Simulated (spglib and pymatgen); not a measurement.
This cell was written in a non-standard basis with a shifted origin.

```yaml
crystal:
  lattice:
    - [4.22005, 0.00000, 0.00000]
    - [2.11003, 3.65467, 0.00000]
    - [-6.33008, 3.65467, 7.15251]
  atoms:
    - { symbol: Cu, position: [0.98038, 0.34478, 0.39222] }
    - { symbol: Cu, position: [0.31371, 0.17812, 0.89222] }
    - { symbol: Ge, position: [0.18859, 0.74068, 0.32966] }
    - { symbol: Ge, position: [0.85526, 0.90734, 0.82966] }
    - { symbol: Ho, position: [0.07393, 0.79801, 0.60566] }
    - { symbol: Ho, position: [0.07393, 0.29801, 0.10566] }
```

Q: Find the space group, the conventional cell and the occupied Wyckoff positions.

A: Hexagonal, point group 6mm, Pearson symbol hP6; the primitive cell holds 6 atoms. Sites, in one of the equivalent choices of origin:

Space group P6₃mc (No. 186); a = 4.2201 Å, b = 4.2201 Å, c = 7.1525 Å, α = 90.00°, β = 90.00°, γ = 120.00°

```tsv
atom	site	symmetry	x	y	z
Ho	2a	3m.	0.0000	0.0000	0.2500
Cu	2b	3m.	0.3333	0.6667	0.0366
Ge	2b	3m.	0.3333	0.6667	0.4741
```

Coordinates from mp-9389 of the Materials Project (computed, not measured). Worked out with spglib and pymatgen to 0.01 Å.
